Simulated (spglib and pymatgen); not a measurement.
## LiHSO₄ in P2₁/c

Space group P2₁/c (No. 14); a = 5.341 Å, b = 7.374 Å, c = 8.560 Å, α = γ = 90.00°, β = 90.15°

```
atom  site  symmetry       x       y       z
----  ----  --------  ------  ------  ------
Li      4e         1  0.5121  0.3036  0.0026
H       4e         1  0.1290  0.3875  0.2245
S       4e         1  0.2216  0.0189  0.2154
O       4e         1  0.3305  0.0077  0.3740
O       4e         1  0.2589  0.2015  0.1483
O       4e         1  0.3025  0.8740  0.1134
O       4e         1  0.0711  0.5083  0.2677
```

**Question.** List all atoms of the conventional cell.

**Answer.** 28 atoms, in fractional coordinates:

```
atom       x       y       z
----  ------  ------  ------
Li    0.4879  0.6964  0.9974
Li    0.4879  0.8036  0.4974
Li    0.5121  0.1964  0.5026
Li    0.5121  0.3036  0.0026
H     0.1290  0.1125  0.7245
H     0.1290  0.3875  0.2245
H     0.8710  0.6125  0.7755
H     0.8710  0.8875  0.2755
S     0.2216  0.0189  0.2154
S     0.2216  0.4811  0.7154
S     0.7784  0.5189  0.2846
S     0.7784  0.9811  0.7846
O     0.3305  0.0077  0.3740
O     0.3305  0.4923  0.8740
O     0.6695  0.5077  0.1260
O     0.6695  0.9923  0.6260
O     0.2589  0.2015  0.1483
O     0.2589  0.2985  0.6483
O     0.7411  0.7015  0.3517
O     0.7411  0.7985  0.8517
O     0.3025  0.6260  0.6134
O     0.3025  0.8740  0.1134
O     0.6975  0.1260  0.8866
O     0.6975  0.3740  0.3866
O     0.0711  0.5083  0.2677
O     0.0711  0.9917  0.7677
O     0.9289  0.0083  0.2323
O     0.9289  0.4917  0.7323
```

The structure is the DFT-relaxed one (GGA, GGA+U or r2SCAN) of Materials Project entry mp-643458. Analysis: spglib and pymatgen, 0.01 Å.
